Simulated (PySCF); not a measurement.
Gas-phase reaction: Ga2O + 6 H → Ga2H6 + O

Energies from PySCF, thermal terms from the rigid-rotor harmonic-oscillator model, ideal gas at 1 bar. † marks an energy on the PBE0/def2-TZVP geometry and frequencies; other levels use their own. MP2 and CCSD(T) freeze the core. 6-31G* has spherical d functions here. Open shells (unrestricted): H (multiplicity 2), O (multiplicity 3, electronic degeneracy 9); the rest are closed-shell singlets. Spin-orbit splitting is ignored; it lowers the true energy and changes the entropy of O. B3LYP is the form with VWN-RPA correlation. Ga: all electrons, no relativistic terms. Ga2H6: computed as isolated molecules; such fragments, hydroxides, amides, oligomers or adducts are transient or little studied in the gas. MP2 isn't extrapolated to the basis-set limit; its ΔH°(298 K) is -685.9 kJ in def2-SVP and -720.6 kJ in def2-TZVPP. CCSD(T) isn't extrapolated to the basis-set limit; its ΔH°(298 K) is -780.6 kJ in def2-SVP and -827.8 kJ in def2-TZVPP. The harmonic model lacks anharmonicity and excited electronic states, which grow with temperature; levels with a mode under 35 cm⁻¹ are left out. Soft modes under 120 cm⁻¹ make the harmonic entropy rough for Ga2O.

```tsv
level	ΔE electronic, kJ	ΔH°(298 K), kJ	ΔS°(298 K), J/K	ΔG°(2000 K), kJ
B3LYP/def2-TZVP†	-849	-772	-517	341
BLYP/def2-TZVP†	-781	-704	-517	409
CCSD(T)/def2-SVP†	-857	-781	-517	333
HF/6-31G*	-770	-692	-521	433
HF/def2-TZVP†	-765	-689	-517	425
MP2/def2-SVP†	-763	-686	-517	427
MP2/def2-TZVPP†	-797	-721	-517	393
PBE/def2-TZVP†	-785	-709	-517	405
r2SCAN/def2-TZVP†	-882	-806	-517	308
ωB97M-V/def2-TZVP†	-865	-788	-517	325
ωB97X-V/def2-TZVP†	-887	-810	-517	303
```
ΔH° is lowest at ωB97X-V/def2-TZVP† and highest at MP2/def2-SVP†. No reference value is set beside these.
